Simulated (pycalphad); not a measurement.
## Phase fractions of Al-4.08Fe-0.22Cu (at.%)

CALPHAD calculation (pycalphad, COST 507 light-alloy database (1999)), 1 atm. These are 1990s assessments: newer ones move some temperatures and phases. The system is extrapolated from its subsystems; higher-order compounds may be missing. Amounts are mole fractions of atoms. Diffusion is slow at the low end, where real alloys seldom reach equilibrium.

| T (K) | liquid | AL13FE4 | fcc | ALCU_THETA |
|---|---|---|---|---|
| 1150 | 1.000 | - | - | - |
| 1100 | 0.968 | 0.032 | - | - |
| 1050 | [?] | [?] | - | - |
| 1000 | 0.891 | 0.109 | - | - |
| 950 | 0.867 | 0.133 | - | - |
| 900 | - | 0.172 | 0.828 | - |
| 850 | - | 0.172 | 0.828 | - |
| 800 | - | 0.172 | 0.828 | - |
| 750 | - | 0.173 | 0.827 | - |
| 700 | - | 0.173 | 0.827 | - |
| 650 | - | 0.173 | 0.827 | - |
| 600 | - | 0.173 | 0.827 | - |
| 550 | - | 0.173 | 0.824 | 0.003 |
| 500 | - | 0.173 | 0.822 | 0.005 |

Task: What belongs in the gaps?

Result: 
- 1050, liquid: 0.923
- 1050, AL13FE4: 0.077

Database names, with the compositions (at.%) that they take in these runs: AL13FE4: Al 76 Fe 24; ALCU_THETA: Al 67 Cu 33.
